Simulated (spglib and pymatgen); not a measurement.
Simulated powder pattern, Cu Kα1, λ = 1.54056 Å (kinematic, ideal powder, no thermal factors, no anomalous dispersion; the 14 strongest lines at most, above 1 %, up to 2θ = 90°):

| 2θ (°) | I/Imax (%) |
|---|---|
| 14.27 | 3.2 |
| 27.52 | 3.2 |
| 28.77 | 100 |
| 33.35 | 36 |
| 43.77 | 1.1 |
| 47.88 | 47 |
| 56.82 | 45 |
| 59.60 | 11 |
| 66.87 | 1.1 |
| 70.04 | 7.0 |
| 77.41 | 19 |
| 79.82 | 16 |
| 89.30 | 14 |

Pick the candidate that matches the pattern.
(A) La2Be2O5, C2/c (No. 15), a = 7.5948 Å, b = 7.3827 Å, c = 7.4579 Å, α = γ = 90.00°, β = 91.07°
(B) K4HfO4, P-1 (No. 2), a = 6.5308 Å, b = 6.5418 Å, c = 9.7367 Å, α = 72.10°, β = 80.04°, γ = 66.93°
(C) La2Hf2O7, Fd-3m, origin choice 1 (No. 227), a = b = c = 10.7388 Å, α = β = γ = 90.00°
(D) LaPO4, P6₂22 (No. 180), a = b = 7.2181 Å, c = 6.4553 Å, α = β = 90.00°, γ = 120.00°

C, La2Hf2O7, Fd-3m, origin choice 1 (No. 227), a = b = c = 10.7388 Å, α = β = γ = 90.00°

Other candidates: K4HfO4, DFT-relaxed, Materials Project mp-1211649; LaPO4, DFT-relaxed, Materials Project mp-8133; La2Be2O5, DFT-relaxed, Materials Project mp-28072.

Coordinates from mp-12533 of the Materials Project (computed, not measured). Worked out with spglib and pymatgen to 0.01 Å.
